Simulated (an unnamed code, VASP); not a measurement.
## Cross-check of TaGePt (TaGePt in the AlB2 type) between VASP and the unnamed code

Aim: how closely do two programs agree when they are given the same cell, functional and k mesh? The cell is generated by rule, not measured, and may not be a known phase. Of the first pair: The cell is taken from a series of runs on this material, whose earlier steps may have relaxed, scaled, displaced or heated it; both programs get it as it stands.

Method: plane waves, with VASP 6.6.1 beside it; PBE, in the unnamed code.

## 1. The structure

The structure is hexagonal, space group P-6m2 (No. 187). The conventional cell has a = 4.379 Å, b = 4.379 Å, c = 2.923 Å, α = 90.00°, β = 90.00°, γ = 120.00°. Ta has 6 Pt at 2.92 Å and 6 Ge at 2.92 Å and 2 Ta at 2.92 Å nearest. Nearest to Ge lie 3 Pt at 2.53 Å and 6 Ta at 2.92 Å and 2 Ge at 2.92 Å. Pt has 3 Ge at 2.53 Å and 6 Ta at 2.92 Å and 2 Pt at 2.92 Å nearest. Farther neighbours are not listed.

As a file:

```cif
data_structure
_symmetry_space_group_name_H-M 'P 1'
_symmetry_Int_Tables_number 1
_cell_length_a 4.3791
_cell_length_b 4.3791
_cell_length_c 2.9229
_cell_angle_alpha 90.000
_cell_angle_beta 90.000
_cell_angle_gamma 120.000
_cell_volume 48.54
loop_
_atom_site_label
_atom_site_type_symbol
_atom_site_fract_x
_atom_site_fract_y
_atom_site_fract_z
_atom_site_occupancy
Ta1 Ta 0.00000 0.00000 0.00000 1
Ge2 Ge 0.33333 0.66667 0.50000 1
Pt3 Pt 0.66667 0.33333 0.50000 1
```

## 2. VASP: relaxation of cell and atoms, PBE, pair 1

The relaxed volume is the usual yardstick between codes: in a stiff, nearly cubic crystal its relative difference is about their pressure difference at one cell divided by the bulk modulus.

Lines of VASP's logs that name or quote its potential files are left out.

INCAR

```
SYSTEM = TaGePt
PREC = Accurate
ENCUT = 500
EDIFF = 1E-07
NELM = 120
ISMEAR = 0
SIGMA = 0.1
LREAL = .FALSE.
ALGO = Normal
GGA = PE
NBANDS = 23
LASPH = .TRUE.
LORBIT = 11
LWAVE = .FALSE.
LCHARG = .FALSE.
ISIF = 3
IBRION = 2
NSW = 80
EDIFFG = -0.005
GGA_COMPAT = .FALSE.
NELMIN = 4
KPAR = 2
```

POSCAR

```
TaGePt
1.0
    4.3790550000      0.0000030000      0.0000000000
   -2.1895300000      3.7923710000      0.0000000000
    0.0000000000      0.0000000000      2.9229490000
Ta Ge Pt
1 1 1
Direct
    0.0000000000      0.0000000000      0.0000000000
    0.3333333333      0.6666666667      0.5000000000
    0.6666666667      0.3333333333      0.5000000000
```

KPOINTS

```
Automatic mesh
0
Gamma
9 9 10
0 0 0
```

Potentials, in the order of the species: Ta_pv, Ge_d and Pt (PBE family, release 64).

On the command line:

```console
$ mpirun -np 2 vasp_std
```

Numbers of over 12 decimals in the logs are rounded to 6 here.

The log of the run:

```text
[banner, memory and clock lines left out]
running    2 mpi-ranks, on    1 nodes
 distrk:  each k-point on    1 cores,    2 groups
 distr:  one band on    1 cores,    1 groups

 POSCAR found type information on POSCAR TaGePt
 POSCAR found :  3 types and       3 ions
 LDA part: xc-table for (Slater+PW92), standard interpolation
 POSCAR, INCAR and KPOINTS ok, starting setup
 FFT: planning ... GRIDC
 FFT: planning ... GRID_SOFT
 FFT: planning ... GRID
 WAVECAR not read
 entering main loop
       N       E                     dE             d eps       ncg     rms          rms(c)
DAV:   1     0.285330842327E+03    0.28533E+03   -0.17162E+04  3952   0.315E+03
DAV:   2     0.387964759474E+01   -0.28145E+03   -0.27158E+03  3508   0.691E+02
DAV:   3    -0.240658824623E+02   -0.27946E+02   -0.27469E+02  4026   0.131E+02
DAV:   4    -0.248748613807E+02   -0.80898E+00   -0.80807E+00  3697   0.235E+01
DAV:   5    -0.248924688600E+02   -0.17607E-01   -0.17605E-01  4150   0.395E+00    0.169E+01
DAV:   6    -0.237666482538E+02    0.11258E+01   -0.33518E+00  3886   0.127E+01    0.767E+00
DAV:   7    -0.236408641300E+02    0.12578E+00   -0.82276E-01  4161   0.748E+00    0.311E+00
DAV:   8    -0.235642582788E+02    0.76606E-01   -0.27746E-01  3774   0.382E+00    0.160E+00
DAV:   9    -0.235579104688E+02    0.63478E-02   -0.15785E-02  4024   0.929E-01    0.335E-01
DAV:  10    -0.235574492331E+02    0.46124E-03   -0.19734E-03  4270   0.548E-01    0.853E-02
DAV:  11    -0.235574419315E+02    0.73016E-05   -0.15596E-04  3690   0.100E-01    0.238E-02
DAV:  12    -0.235574392648E+02    0.26667E-05   -0.22023E-05  4196   0.751E-02    0.797E-03
DAV:  13    -0.235574395275E+02   -0.26266E-06   -0.84086E-07  3937   0.760E-03    0.404E-03
DAV:  14    -0.235574397995E+02   -0.27197E-06   -0.51077E-07  2685   0.115E-02    0.600E-04
DAV:  15    -0.235574397554E+02    0.44073E-07   -0.36195E-08  2027   0.174E-03
   1 F= -.23557440E+02 E0= -.23551660E+02  d E =-.235574E+02
[...]
2 F= -.23557448E+02 E0= -.23551653E+02  d E =-.839166E-05
[...]
3 F= -.23557471E+02 E0= -.23551682E+02  d E =-.307653E-04
[...]
4 F= -.23557470E+02 E0= -.23551683E+02  d E =-.306271E-04
 curvature:  -0.25 expect dE=-0.820E-05 dE for cont linesearch -0.500E-07
 trial: gam= 0.25883 g(F)=  0.168E-44 g(S)=  0.330E-04 ort = 0.469E-05 (trialstep = 0.899E+00)
 search vector abs. value=  0.427E-04
 bond charge predicted
       N       E                     dE             d eps       ncg     rms          rms(c)
DAV:   1    -0.235576944527E+02   -0.22398E-03   -0.61462E-03  3550   0.695E-01    0.880E-02
DAV:   2    -0.235575530673E+02    0.14139E-03   -0.42808E-04  4007   0.189E-01    0.540E-02
DAV:   3    -0.235575074481E+02    0.45619E-04   -0.12787E-04  4299   0.915E-02    0.279E-02
DAV:   4    -0.235574858343E+02    0.21614E-04   -0.45290E-05  4656   0.621E-02    0.923E-03
DAV:   5    -0.235574849435E+02    0.89081E-06   -0.38864E-06  4249   0.200E-02    0.363E-03
DAV:   6    -0.235574847309E+02    0.21255E-06   -0.22567E-07  2843   0.420E-03    0.122E-03
DAV:   7    -0.235574846979E+02    0.33051E-07   -0.45803E-08  1734   0.214E-03
   5 F= -.23557485E+02 E0= -.23551673E+02  d E =-.143154E-04
 trial-energy change:   -0.000014  1 .order   -0.000015   -0.000031    0.000002
 step:   0.8523(harm=  0.8523)  dis= 0.00000  next Energy=   -23.557485 (dE=-0.146E-04)
 reached required accuracy - stopping structural energy minimisation
```

From OUTCAR (step 2):

```text
ion  position               nearest neighbor table
   1  0.000  0.000  0.000-   2 2.92   2 2.92   3 2.92   3 2.92   2 2.92   3 2.92   2 2.92   3 2.92
                             3 2.92   3 2.92   2 2.92   2 2.92
   2  0.333  0.667  0.500-   3 2.53   3 2.53   3 2.53   1 2.92   1 2.92   1 2.92   1 2.92   1 2.92
                             1 2.92
   3  0.667  0.333  0.500-   2 2.53   2 2.53   2 2.53   1 2.92   1 2.92   1 2.92   1 2.92   1 2.92
                             1 2.92

  LATTYP: Found a hexagonal cell.
 ALAT       =     4.3790550000
 C/A-ratio  =     0.6674839663

 Subroutine GETGRP returns: Found 12 space group operations
 (whereof 12 operations were pure point group operations)

The static configuration has the point symmetry D_3h.

 Found     72 irreducible k-points:

   k-points           NKPTS =     72   k-points in BZ     NKDIM =     72   number of bands    NBANDS=     23

   dimension x,y,z NGX =    32 NGY =   32 NGZ =   24
   dimension x,y,z NGXF=    64 NGYF=   64 NGZF=   48

   ENCUT  =  500.0 eV  36.75 Ry    6.06 a.u.   7.98  7.98  5.33*2*pi/ulx,y,z

   NELECT =      35.0000    total number of electrons

 k-points in reciprocal lattice and weights: Automatic mesh
   0.00000000  0.00000000  0.00000000       0.001
   0.11111111  0.00000000  0.00000000       0.007
   0.22222222  0.00000000  0.00000000       0.007
   0.33333333  0.00000000  0.00000000       0.007
   0.44444444  0.00000000  0.00000000       0.007
   0.11111111  0.11111111  0.00000000       0.007
   0.22222222  0.11111111  0.00000000       0.015
   0.33333333  0.11111111  0.00000000       0.015
   0.44444444  0.11111111  0.00000000       0.007
[...]
0.33333333  0.22222222  0.50000000       0.015
   0.33333333  0.33333333  0.50000000       0.002

 average (electrostatic) potential at core
       1 -34.4407       2 -70.4697       3 -65.7010

 E-fermi :   9.2493

 k-point     1 :       0.0000    0.0000    0.0000
  band No.  band energies     occupation
    ...
     13       6.0723      2.00000
     14       6.1886      2.00000
     15       6.1886      2.00000
     16       6.6874      2.00000
     17       6.6874      2.00000
     18       9.7741      0.00000
     19      11.6685      0.00000
     20      11.6685      0.00000
     21      13.1863      0.00000
     22      13.1863      0.00000
    ...

 k-point     2 :       0.1111    0.0000    0.0000
  band No.  band energies     occupation
    ...
     13       6.1713      2.00000
     14       6.1825      2.00000
     15       6.1920      2.00000
     16       6.6192      2.00000
     17       6.6850      2.00000
     18      10.1149      0.00000
     19      11.3966      0.00000
     20      11.7059      0.00000
     21      12.1624      0.00000
     22      12.4445      0.00000
    ...

 k-point     3 :       0.2222    0.0000    0.0000
  band No.  band energies     occupation
    ...
     13       5.7145      2.00000
     14       6.1284      2.00000
     15       6.1579      2.00000
     16       6.6787      2.00000
     17       6.9185      2.00000
     18      10.7232      0.00000
     19      11.0164      0.00000
     20      11.2099      0.00000
     21      11.2239      0.00000
     22      11.8001      0.00000
    ...

  Total       -0.0052149     -0.0052149     -0.0042143     -0.0000000     -0.0000000     -0.0000000
  in kB       -0.1721717     -0.1721717     -0.1391377     -0.0000000     -0.0000000     -0.0000000
  external PRESSURE =      -0.1611604 kB  Pullay stress =       0.0000000 kB

  energy-cutoff  :      500.00
  volume of cell :       48.53
      direct lattice vectors                 reciprocal lattice vectors
     4.376515360  0.000002998  0.000000000     0.228492196  0.131920247 -0.000000000
    -2.188260179  3.790171609 -0.000000000    -0.000000181  0.263840192 -0.000000000
     0.000000000  0.000000000  2.925552266    -0.000000000 -0.000000000  0.341815804

 POSITION                                       TOTAL-FORCE (eV/Angst)
 -----------------------------------------------------------------------------------
      2.18826      3.79017      0.00000         0.000000     -0.000000     -0.000000
     -0.00000      2.52678      1.46278        -0.000000     -0.000000     -0.000000
      2.18826      1.26339      1.46278         0.000000      0.000000      0.000000
 -----------------------------------------------------------------------------------
    total drift:                               -0.000000     -0.000002     -0.000000

  FREE ENERGIE OF THE ION-ELECTRON SYSTEM (eV)
  ---------------------------------------------------
  free  energy   TOTEN  =       -23.5574846979 eV

  energy  without entropy=      -23.5458604336  energy(sigma->0) =      -23.55167257

 reached required accuracy - stopping structural energy minimisation

 total charge
# of ion       s       p       d       tot
------------------------------------------
    1        0.289   6.132   2.319   8.740
    2        1.089   1.261  10.102  12.451
    3        0.697   0.715   8.107   9.518
--------------------------------------------------
tot          2.075   8.107  20.527  30.709

[... 3 further parts left out ...]
```

The run keeps the 12 symmetry operations of its start, so it cannot find a distortion of lower symmetry.

## 3. The unnamed code: relaxation of cell and atoms, PBE, pair 1

The unnamed code runs on its PAW soft_1 files.

The same cell, functional, mesh and smearing now go to the unnamed code, which takes its cutoff from its data sets.

input.yaml

```yaml
crystal:
  lattice:
    - [4.3790551507, 3.2051e-06, 0.0]
    - [-2.189530351, 3.7923714025, 0.0]
    - [0.0, 0.0, 2.9229487575]
  atoms:
    - { symbol: Ta, position: [0.0, 0.0, 0.0] }
    - { symbol: Ge, position: [0.3333333333, 0.6666666667, 0.5] }
    - { symbol: Pt, position: [0.6666666667, 0.3333333333, 0.5] }
kpoints:
  mp_grid: { grid: [9, 9, 10] }
hamiltonian:
  xc: pbe
  pseudopotentials: { kind: paw, paw: { folder: soft_1 } }
scf:
  occupations: { method: gaussian, width: 0.1 }
output:
  forces: true
  stress: true
  eigenvalues: true
relax:
  adjacent_minimum: "off"
  f_tol: 0.005
  max_steps: 80
  cell: { stress_tol: 0.05 }
```

On the command line:

```console
$ dft run input.yaml --threads 4 --pin off --max-ram 12288MiB --backend cpu --events-out ev --progress --plain --runs-dir out
```

The log of the run:

```text
Engine: dft, aarch64-unknown-linux-gnu
Pseudopotentials: kind: paw
Pseudopotential: Ta, paw, valence charge 13, recommended cutoff 420 eV (normal), soft_1/Ta.paw
Pseudopotential: Ge, paw, valence charge 14, recommended cutoff 420 eV (normal), soft_1/Ge.paw
Pseudopotential: Pt, paw, valence charge 18, recommended cutoff 420 eV (normal), soft_1/Pt.paw
Functional definition: PBE
  parameter kappa = 0.804
  parameter beta = 0.066725
  exchange = pbe_x(kappa = kappa, mu = beta*pi^2/3)
  correlation = pbe_c(beta = beta)
Crystal: 3 atoms, lattice volume = 48.541 Å³
Basis set: ecut = 420 eV, 963 PW (Γ), exchange–correlation on 60×60×40 points (8 copies of the dense FFT grid, shifted against one another)
Bands: 27, of which v1, the nominal top of the filled ones, is band 23 counted from 1 (22 counted from 0)
Symmetry: 12 space group operations
Space group: P-6m2 (ITA 187), of the structure as read, at distance tolerance 3.6e-5 Å
k-points: 72 of 810 (time reversal used)
Non-local potential: Ta, projectors of the file, l = 0: 3, l = 1: 2, l = 2: 2, l = 3: 1
Non-local potential: Ge, projectors of the file, l = 0: 2, l = 1: 2, l = 2: 3, l = 3: 1
Non-local potential: Pt, projectors of the file, l = 0: 3, l = 1: 2, l = 2: 2, l = 3: 1
PAW form: soft (Blöchl's): semilocal exchange-correlation on the pseudo side does not see the compensation charge
PAW one-centre angular grid: Ta, 590 points (default); XC on 64 Gauss nodes
PAW one-centre angular grid: Ge, 590 points (default); XC on 64 Gauss nodes
PAW one-centre angular grid: Pt, 590 points (default); XC on 64 Gauss nodes
Initial density: superposition of atomic densities (chi_scale 0.1, normalization cell, long waves kept (reshape's long-wave potential 0.00 eV rms))
Initial wavefunctions: pseudopotential atomic-orbital guess
Functional: x = pbe(κ = 0.804, μ = 0.219515), c = pbe(β = 0.066725)
SCF iter   1: F=—  HF=-26759.899900 eV  |F-HF|=—  |Δ(HF+E_count)|=         —  Δρ=2.24e-1  dr2=5.09e1  ethr=3.10e-3  ⟨swp⟩=4.1  Hψ=6714  notcnv=0
preconditioner: auto → none  [metal: Δε(μ)=0.017 eV  Ē_g=13.239 eV  σ=0.100 eV  W_gap=0.10  n_scr=8 (ndim 8)  ℏωp=28.7 eV  f_vac=0.000  D(μ)=2.51/eV (n_scr^D=26)  sad-step TF]
SCF iter   2: F=—  HF=-26757.445881 eV  |F-HF|=—  |Δ(HF+E_count)|=    2.45e0  Δρ=1.66e-1  dr2=2.97e1  ethr=3.10e-3  ⟨swp⟩=2.0  Hψ=3230  notcnv=0  defer=25
SCF iter   3: F=—  HF=-26754.200025 eV  |F-HF|=—  |Δ(HF+E_count)|=    3.25e0  Δρ=3.38e-2  dr2=8.77e-1  ethr=3.10e-3  ⟨swp⟩=3.2  Hψ=3263  notcnv=0  defer=24
SCF iter   4: F=—  HF=-26754.087659 eV  |F-HF|=—  |Δ(HF+E_count)|=   1.12e-1  Δρ=8.05e-3  dr2=5.74e-2  ethr=1.95e-3  ⟨swp⟩=2.2  Hψ=2815  notcnv=0  defer=16
SCF iter   5: F=—  HF=-26754.076877 eV  |F-HF|=—  |Δ(HF+E_count)|=   1.08e-2  Δρ=1.79e-3  dr2=1.97e-3  ethr=1.27e-4  ⟨swp⟩=2.0  Hψ=2959  notcnv=0  defer=17
SCF iter   6: F=—  HF=-26754.076456 eV  |F-HF|=—  |Δ(HF+E_count)|=   4.20e-4  Δρ=5.54e-4  dr2=1.98e-4  ethr=4.38e-6  ⟨swp⟩=2.0  Hψ=2989  notcnv=0  defer=16
SCF iter   7: F=—  HF=-26754.076281 eV  |F-HF|=—  |Δ(HF+E_count)|=   1.75e-4  Δρ=1.47e-4  dr2=4.88e-6  ethr=4.41e-7  ⟨swp⟩=2.0  Hψ=2974  notcnv=0  defer=16
SCF iter   8: F=—  HF=-26754.076284 eV  |F-HF|=—  |Δ(HF+E_count)|=   2.70e-6  Δρ=4.78e-5  dr2=5.55e-7  ethr=1.08e-8  ⟨swp⟩=3.0  Hψ=3637  notcnv=0  defer=16
SCF iter   9: F=-26754.076284 eV  HF=-26754.076284 eV  |F-HF|=2.80e-10  |Δ(HF+E_count)|=   1.08e-7  Δρ=3.48e-6  dr2=1.85e-9  ethr=2.22e-10  ⟨swp⟩=5.9  Hψ=7617  notcnv=0
SCF 1 converged in 9 iterations: F = -26754.076284 eV  dr2 = 1.85e-9
  greatest PAW one-centre occupation: 1.000 electrons in one spin orbital (limit 2), on the Pt atom at site 2 (counted from 0), in its partial waves of l = 0
relax step   1: F+E_penalty+E_count = -26754.07628363 eV  Δ(F+E_penalty+E_count) = +0.000e0 eV  max|allowed force component| = 6.630e-17 eV/Å  Δτ_max = 0.0000 Å  P = -0.089 GPa  Ω = 48.541 Å³  (9 SCF iters, dr2 threshold 1.00e-7 eV, accepted)
[...]
relax step   2: F+E_penalty+E_count = -26754.07636176 eV  Δ(F+E_penalty+E_count) = -7.814e-5 eV  max|allowed force component| = 1.033e-16 eV/Å  Δτ_max = 0.0000 Å  P = +0.010 GPa  Ω = 48.529 Å³  energy of the carried Pulay correction = +1.011e-5 eV  (6 SCF iters, dr2 threshold 9.80e-8 eV, accepted)
[...]
relax step   3: F+E_penalty+E_count = -26754.07635644 eV  Δ(F+E_penalty+E_count) = +5.321e-6 eV  max|allowed force component| = 1.087e-16 eV/Å  Δτ_max = 0.0000 Å  P = +0.010 GPa  Ω = 48.529 Å³  stress off target by 2.30e-2 GPa  SCF on the basis re-selected at this cell (its energy is not comparable with the rows above)  (7 SCF iters)
basis re-selected at this cell: Δ(F+E_penalty+E_count) = +5.321e-6 eV, ΔP = +0.000 GPa vs the last step (what re-selecting the basis moved, of the pressure what is left beyond the Pulay correction that the steps carried, after the strain that the cell walked since its last selection, with what the two solves' SCF thresholds leave and, on support functions, any second-order correction that the steps lacked; it is no m [...]
SCF converged after 7 iterations
Free energy (F): -26754.076356 eV
Harris-Foulkes:  -26754.076356 eV  (|F-HF|=3.64e-12)
Internal energy: -26754.064704 eV  (E = F + TS)
E sigma→0 (E₀):  -26754.070530 eV
Entropy (-TS):   -0.011653 eV (-3.884 meV/atom)
Fermi energy:    19.504509 eV
--- Per-component energies (eV) ---
  E_band       = -329.907390
  E_kinetic    = 1083.705298
  E_local      = -3944.083899  (includes V_loc(G=0)·N_el)
  E_nonlocal   = 411.092058
  E_hartree    = 1703.355314
  E_xc         = -626.234915
  E_vxc        = -571.738189  (∫ρ·V_xc dr)
  E_paw        = -19803.735346  (= ΣΔE_a)
  E_vpaw       = -715.594469  (= ΣTr[D̂ρ^β])
  E_aug_tail   = 0.001182  (compensation charges beyond the density's cutoff)
  E_ewald      = -5578.164396
  E_smearing   = -0.011653  (= −TS)
  E_closure    = 0.000000  (closes the sum)
  Σ components = -26754.076356   (vs F -26754.076356, Δ=0.00e0)
--- Forces (eV/Å), atoms counted from 1 ---
  atom   1  Ta     0.00000000    -0.00000000     0.00000000
  atom   2  Ge    -0.00000000    -0.00000000     0.00000000
  atom   3  Pt     0.00000000    -0.00000000     0.00000000
  max |Σ_I F_I| component: 2.29e-16 eV/Å
--- Stress (GPa, compression-positive) ---
        0.023025       0.000000       0.000000
        0.000000       0.023025       0.000000
        0.000000       0.000000      -0.016046
  P = ⅓ Tr σ = 0.0100 GPa (0.100 kbar)
--- Band table (eV; the first three rows and the last of 72) ---
  k-point 0: bands = [... 19 lower, 16.4285, 16.9438, 16.9438, 20.0308, 21.9252, 21.9252, 23.4429, 23.4429]
  k-point 1: bands = [... 19 lower, 16.6863, 17.3866, 17.3866, 20.1290, 21.3498, 21.3498, 22.5267, 24.2057]
  k-point 2: bands = [... 19 lower, 17.6397, 18.0036, 18.0036, 20.0247, 20.6374, 20.6374, 20.9752, 25.0338]
  k-point 71: bands = [... 19 lower, 16.4427, 17.2338, 18.1155, 18.8570, 21.5004, 21.5320, 21.5340, 22.6257]
--- Relaxed structure (2 steps of the walk, 2 accepted, 1 SCFs on fresh bases) ---
  F+E_penalty+E_count = -26754.07635644 eV   max|allowed force component| = 1.087e-16 eV/Å   (the final SCF, on the basis selected at the relaxed cell)
  cell:  # Å, volume = 48.5293 Å³
    - [4.375425, 3.2024155022121916e-6, 0.0]
    - [-2.187715, 3.789228, 0.0]
    - [0.0, 0.0, 2.927066]
  atoms:
    - { symbol: Ta, position: [0, 0, 0.0] }
    - { symbol: Ge, position: [0.333333, 0.666667, 0.5] }
    - { symbol: Pt, position: [0.666667, 0.333333, 0.5] }
```

It took 8.8 s on 4 threads of Arm Neoverse V1, shared host; peak memory 0.46 GiB.

## 4. Comparison

Known differences besides the potentials themselves: the data sets hold 45 valence electrons in the unnamed code (on its PAW soft_1 files) and 35 in VASP; the cutoff is 420 eV in the unnamed code and 500 eV in VASP; the unnamed code adds a Pulay correction to the stress that steers its cell, VASP none. Total energies have different zeros and are not compared.

The two programs side by side:

```
                                         quantity  unnamed  VASP  difference
                                      volume (Å³)   48.53  48.53     +0.00 %
edge a after relaxation, in the typed setting (Å)   4.375  4.377     -0.03 %
edge c after relaxation, in the typed setting (Å)   2.927  2.926     +0.05 %
```

(Part 1 of 2 ends here.)

[Lines on the potential files, build, host, timing and source positions are cut from VASP's logs without a mark.]

[Logs are printed without paths, hosts, clocks, repeated set-up lines and the standing remarks that a program may print on its own settings, such as how far it seeks lower states.]

[Hosts, paths, dates, database ids (printed as entryN), source tags and the programs' standing remarks are cut or masked in the printed files.]

[VASP runs that did not converge can be left out without a line of their own.]
